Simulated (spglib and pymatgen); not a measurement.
HfVF6: a form to analyse

An unreduced description of a crystal follows.

```
HfVF6
1.0
   -0.06332    -4.43735     6.77895
   -0.34793    -9.79203    -1.57082
    1.90543     0.74999     5.35079
F Hf V
6 1 1
Cartesian
  1.36769  -6.31517   6.11852
  1.50928  -1.42441   6.94387
  0.43217  -6.68340   3.49139
  1.54181  -3.67260  10.31462
  0.36556  -8.95563   6.84549
  1.33546  -8.57387   9.56915
  1.38324  -5.22585   4.45436
  1.35158  -7.44452   7.84383
```

Determine the space group and list the independent atoms.

Cubic, point group m-3m, Pearson symbol cF32; the primitive cell holds 8 atoms. Sites, in one of the equivalent choices of origin:

Space group Fm-3m (No. 225); a = b = c = 8.1024 Å, α = β = γ = 90.00°

```
atom  site  symmetry       x       y       z
----  ----  --------  ------  ------  ------
Hf      4a      m-3m  0.0000  0.0000  0.0000
V       4b      m-3m  0.5000  0.5000  0.5000
F      24e      4m.m  0.0000  0.0000  0.2455
```

Structure: Materials Project mp-557938, relaxed with DFT. By spglib and pymatgen, symprec 0.01 Å.
